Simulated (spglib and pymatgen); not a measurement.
**Ho5Tl3: a form to analyse**

```
CELL_PARAMETERS angstrom
      8.91754     0.00000     0.00000
     -4.45877     7.72282     0.00000
      0.00000     0.00000     6.59912
ATOMIC_POSITIONS crystal
  Ho 0.66667 0.33333 0.50000
  Ho 0.33333 0.66667 0.50000
  Ho 0.33333 0.66667 0.00000
  Ho 0.66667 0.33333 0.00000
  Ho 0.76349 0.76349 0.25000
  Ho 0.23651 0.23651 0.75000
  Ho 0.00000 0.76349 0.75000
  Ho 0.00000 0.23651 0.25000
  Ho 0.23651 0.00000 0.25000
  Ho 0.76349 0.00000 0.75000
  Tl 0.40226 0.40226 0.25000
  Tl 0.59774 0.59774 0.75000
  Tl 0.00000 0.40226 0.75000
  Tl 0.00000 0.59774 0.25000
  Tl 0.59774 0.00000 0.25000
  Tl 0.40226 0.00000 0.75000
```

Question: Give the reciprocal lattice vectors (with 2π) and the volume of the Brillouin zone.

Answer: rows in 1/Å:
```
0.7046  0.4068  0.0000
0.0000  0.8136  0.0000
0.0000  0.0000  0.9521
```

Zone volume 0.5458 Å⁻³.

Question: Reduce the Γ-centred 4×4×4 Monkhorst–Pack mesh by symmetry and time reversal: how many points are left?

Answer: 12 of 64.

Structure: Materials Project mp-1181055, relaxed with DFT. Worked out with spglib and pymatgen to 0.01 Å.
